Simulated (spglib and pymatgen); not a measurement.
## EuBi₂IO₄ in P4/mmm

```cif
data_Bi2EuIO4
_chemical_formula_sum 'Eu1 Bi2 I1 O4'
_space_group_name_H-M_alt 'P4/mmm'
_space_group_IT_number 123
_space_group_name_Hall '-P 4 2'
_cell_length_a 3.98026
_cell_length_b 3.98026
_cell_length_c 9.80573
_cell_angle_alpha 90.000
_cell_angle_beta 90.000
_cell_angle_gamma 90.000
loop_
_atom_site_label
_atom_site_type_symbol
_atom_site_symmetry_multiplicity
_atom_site_Wyckoff_symbol
_atom_site_fract_x
_atom_site_fract_y
_atom_site_fract_z
_atom_site_occupancy
Eu1 Eu 1 a 0.00000 0.00000 0.00000 1
Bi1 Bi 2 h 0.50000 0.50000 0.25815 1
I1 I 1 b 0.00000 0.00000 0.50000 1
O1 O 4 i 0.00000 0.50000 0.14698 1
```

Task: What layers does a cut along (110) meet, and what is the surface unit cell?

Result: Surface mesh 5.629 Å × 9.806 Å, angle 90.0°, area 55.20 Å². The stacking repeats (up to a lateral shift) every 2.814 Å. Layers (atoms within 0.1 Å grouped), per mesh:

```json
[
 {"layer": "1", "height (Å)": "0.00", "atoms": "O4", "gap to next (Å)": "1.41"},
 {"layer": "2", "height (Å)": "1.41", "atoms": "Bi2 Eu I", "gap to next (Å)": "1.41"}
]
```

Structure: Materials Project mp-669573, relaxed with DFT. (spglib and pymatgen; tolerance 0.01 Å.)
